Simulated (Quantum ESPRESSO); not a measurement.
## Sr2ZrSnO6 (Fm-3m) under strain

```
CELL_PARAMETERS angstrom
      0.00000     4.15285     4.15285
      4.15285     0.00000     4.15285
      4.15285     4.15285     0.00000
ATOMIC_POSITIONS crystal
  Sr 0.25000 0.25000 0.25000
  Sr 0.75000 0.75000 0.75000
  Zr 0.50000 0.50000 0.50000
  Sn 0.00000 0.00000 0.00000
  O  0.75101 0.24899 0.24899
  O  0.24899 0.75101 0.75101
  O  0.24899 0.75101 0.24899
  O  0.75101 0.24899 0.75101
  O  0.24899 0.24899 0.75101
  O  0.75101 0.75101 0.24899
```
The cell was made here from a computed Materials Project entry: atoms relaxed in the unchanged cell (PBE without dispersion, pw.x of a modified build of Quantum ESPRESSO, symmetry kept). The parent is Sr2ZrSnO6 in Fm-3m; whether this form has been observed was not checked. Stability against distortions was not tested. The run has no spin polarisation.

The last row's change in full: strained by +2 % along the cube axis and by -1 % across it, atoms relaxed (PBE, pw.x of Quantum ESPRESSO); the other rows go along the same path.

Method: field gradients by PBE PAW (JTH datasets; density from pw.x of Quantum ESPRESSO, gradients reconstructed from it by a script), 22.5 Ha, k-mesh 5×5×5 through Γ. Values are those of the named site's first atom. Cores are frozen. Against all-electron runs on small test molecules, this scheme's |Vzz| missed by −2 to +6 % on O. Sr, Zr, Sn had no test against all-electron runs. Spin–orbit coupling is left out, a limit on Sn.

```
axial strain (%)  Vzz Sr (a.u.)  Vzz Zr (a.u.)  Vzz Sn (a.u.)  Vzz O2 (a.u.)
----------------  -------------  -------------  -------------  -------------
-2                       -0.032         -0.491         -0.600          0.405
0                         0.000          0.000          0.000          0.411
+2                        0.046          0.470          0.577          0.416
```

As single numbers, gradients under 0.02 a.u. lie near what cutoff and mesh leave (some 0.003 a.u. in our sweeps); these rows share cutoff and mesh counts, so their differences are steadier.
